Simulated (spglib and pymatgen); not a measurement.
Rb2EuCuCl6: one structure

An unreduced description of a crystal follows.

```cif
data_Cl6CuEuRb2
_chemical_formula_sum 'Cl6 Cu1 Eu1 Rb2'
_space_group_name_H-M_alt 'P 1'
_space_group_IT_number 1
_cell_length_a 7.42606
_cell_length_b 10.50204
_cell_length_c 7.42606
_cell_angle_alpha 45.000
_cell_angle_beta 120.000
_cell_angle_gamma 90.000
loop_
_space_group_symop_operation_xyz
  'x, y, z'
loop_
_atom_site_label
_atom_site_type_symbol
_atom_site_fract_x
_atom_site_fract_y
_atom_site_fract_z
_atom_site_occupancy
Cl1 Cl 0.15060 0.66440 0.22562 1
Cl2 Cl 0.15060 0.18820 0.22562 1
Cl3 Cl 0.15060 0.66440 0.74942 1
Cl4 Cl 0.67440 0.66440 0.74942 1
Cl5 Cl 0.15060 0.18820 0.70182 1
Cl6 Cl 0.62680 0.18820 0.70182 1
Cu1 Cu 0.15060 0.42630 0.22562 1
Eu1 Eu 0.15060 0.92630 0.22562 1
Rb1 Rb 0.65060 0.67630 0.22562 1
Rb2 Rb 0.65060 0.17630 0.22562 1
```

**Question.** Determine the space group and list the independent atoms.

**Answer.** Cubic, point group m-3m, Pearson symbol cF40; the primitive cell holds 10 atoms. Sites, in one of the equivalent choices of origin:

Space group Fm-3m (No. 225); a = b = c = 10.502 Å, α = β = γ = 90.00°

| atom | site | symmetry | x | y | z |
|---|---|---|---|---|---|
| Rb | 8c | -43m | 0.2500 | 0.2500 | 0.2500 |
| Eu | 4a | m-3m | 0.0000 | 0.0000 | 0.0000 |
| Cu | 4b | m-3m | 0.5000 | 0.5000 | 0.5000 |
| Cl | 24e | 4m.m | 0.0000 | 0.0000 | 0.2619 |

Structure: Materials Project mp-1113297, relaxed with DFT. Analysis: spglib and pymatgen, 0.01 Å.
